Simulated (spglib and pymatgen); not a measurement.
Space group P4₂/nmc, origin choice 1 (No. 137); a = b = 8.202 Å, c = 5.732 Å, α = β = γ = 90.00°

```
atom  site  symmetry       x       y       z
----  ----  --------  ------  ------  ------
Pb      8g       .m.  0.2761  0.0000  0.3064
O       4d      2mm.  0.5000  0.0000  0.0837
F       8f       ..2  0.2124  0.2124  0.0000
```

The cell is strained by +2 % along [100]; perpendicular directions and fractional coordinates are kept.

**Question.** What space group results, and how do the sites split?

**Answer.** Orthorhombic, point group mmm (order 8, from 16), Pearson symbol oP20. Sites in one of the equivalent settings:

Space group Pmmn, origin choice 1 (No. 59); a = 8.2021 Å, b = 8.3662 Å, c = 5.7323 Å, α = β = γ = 90.00°

```csv
atom,site,symmetry,x,y,z
Pb,4e,m..,0.0000,0.2761,0.4436
Pb,4f,.m.,0.2761,0.0000,0.0564
O,2b,mm2,0.0000,0.5000,0.1663
O,2b,mm2,0.5000,0.0000,0.3337
F,8g,1,0.2876,0.2876,0.2500
```

Structure: Materials Project mp-27355, relaxed with DFT. Worked out with spglib and pymatgen to 0.01 Å.
